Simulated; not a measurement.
**Worked energetics: Si(100)-2x1:Cl with one vacancy**

System: Si(100)-2x1:Cl with one vacancy, 5 layers in a 7.7 x 15.3 Å surface cell, sampled on 2x1x1. All values below come from PBE-D3(BJ) (plane waves to 420 eV, PAW). The slab states are spin-polarised. Static barriers from climbing-image NEB or a saddle search; ends from one prepared geometry each; cell and mesh not converged. The saddle order is not shown.

Elementary step: Cl moves into the neighbouring vacancy of the Cl layer (intradimer).

Total energies of the cell in eV (only differences have meaning):

| state | energy (eV) |
|---|---|
| start | -33258.932 |
| top of the barrier | -33257.606 |
| end | -33258.932 |

### Question
Work out the barrier, the reaction energy, the back barrier, the rate at 673 K and the temperature at which it reaches one per second, for an assumed prefactor of 1e13 per second.

### Answer
Barrier = -33257.606 - (-33258.932) = 1.33 eV. Reaction energy = -33258.932 - (-33258.932) = 0.00 eV. Back barrier = barrier - reaction energy = 1.33 eV.
With an assumed prefactor of 1e13 per second, the rate at 673 K (kT = 0.0580 eV) is 1e13 x exp(-1.33 / 0.0580) = about 10^3.0 per second, and it reaches one per second at T = 1.33 / (8.617e-5 x ln 1e13) = about 520 K.

The cell's magnetic moment is 1.0 μB at the start and 1.0 μB at the end.
